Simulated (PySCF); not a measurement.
Gas-phase reaction: 2 Ga(CH3)3.NH3 + 3 C2H2 (acetylene) ⇌ 2 GaH3 + 4 C3H6 (propylene) + N2

Computed with PySCF (xtb for GFN2) and rigid-rotor harmonic-oscillator thermochemistry at 1 bar. † marks an energy on the PBE0/def2-TZVP geometry and frequencies; other levels use their own. MP2 freezes the core. 6-31G* has spherical d functions here. All species are closed-shell singlets. Ga: all electrons, no relativistic terms. Adducts (Ga(CH3)3.NH3) have no counterpoise correction, and HF, PBE, BLYP, B3LYP and PBE0 lack dispersion. GaH3: computed as isolated molecules; such fragments, hydroxides, amides, oligomers or adducts are transient or little studied in the gas. MP2 isn't extrapolated to the basis-set limit.

BLYP/def2-TZVP† gives ΔH°(298 K) = -163 kJ.

Task: What do GFN2-xTB, MP2/def2-TZVPP†, HF/6-31G* give?

Result: GFN2-xTB: -165 kJ; MP2/def2-TZVPP†: -6 kJ; HF/6-31G*: -291 kJ. For scale, ΔH°(298 K) is -163 kJ at this level, -94 kJ at ωB97M-V/def2-TZVP†, and runs from -291 to -6 kJ over the 18 levels computed.
